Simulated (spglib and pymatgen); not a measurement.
Space group Cmcm (No. 63); a = 4.140 Å, b = 14.326 Å, c = 14.436 Å, α = β = γ = 90.00°

```csv
atom,site,symmetry,x,y,z
Rb,4c,m2m,0.0000,0.1103,0.2500
Dy,8f,m..,0.0000,0.3660,0.0638
Cu,4c,m2m,0.0000,0.1632,0.7500
Se,4c,m2m,0.0000,0.4295,0.2500
Se,8f,m..,0.0000,0.7383,0.1090
Se,4a,2/m..,0.0000,0.0000,0.0000
```

Task: Which reflections appear in the electron diffraction pattern down [011]?

Result: one of each Friedel pair, out to 0.62 1/Å (kinematic intensities, thin crystal, no double diffraction; above 0.5 % of the strongest):

```
hkl     g (1/Å)  d (Å)  I (%)
------  -------  -----  -----
1 3 -3    0.381  2.623    4.3
1 -3 3    0.381  2.623    4.3
0 4 -4    0.393  2.542    9.4
200       0.483  2.070    100
1 5 -5    0.548  1.825    0.7
1 -5 5    0.548  1.825    0.7
0 6 -6    0.590  1.695    2.7
2 4 -4    0.623  1.605    4.0
2 -4 4    0.623  1.605    4.0
```

Coordinates from mp-16118 of the Materials Project (computed, not measured). (spglib and pymatgen; tolerance 0.01 Å.)
